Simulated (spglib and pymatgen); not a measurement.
**BaPrFeCuO5: a form to analyse**

A powder of BaPrFeCuO$_{5}$ is tetragonal.

Simulated powder pattern, Cu Kα, λ = 1.54184 Å (kinematic, ideal powder, no thermal factors, no anomalous dispersion; the 18 strongest lines at most, above 1 %, up to 2θ = 90°):

```
2θ (°)  I/Imax (%)
------  ----------
11.08          3.8
22.26          4.5
22.45           13
31.82          100
31.96           42
39.30           16
40.84          4.1
45.42          9.8
45.83           28
56.61           19
56.87           37
66.50           12
66.82          8.4
75.32          6.2
75.92          7.8
75.99          7.1
80.35          3.8
84.52          6.1
```

**Question.** What lattice and cell parameters give these lines?

**Answer.** Centring P, a = b = 3.9602 Å, c = 7.9872 Å, α = β = γ = 90.00°. Lines: 11.08° (001), 22.26° (002), 22.45° (100), 31.82° (102), 31.96° (110), 39.30° (112), 40.84° (103), 45.42° (004), 45.83° (200), 56.61° (114), 56.87° (212), 66.50° (204), 66.82° (220), 75.32° (106), 75.92° (302), 75.99° (310), 80.35° (312), 84.52° (224). The structure behind the pattern has space group P4mm (No. 99); the lines alone need not fix it.

Structure: Materials Project mp-1206136, relaxed with DFT. Analysis: spglib and pymatgen, 0.01 Å.
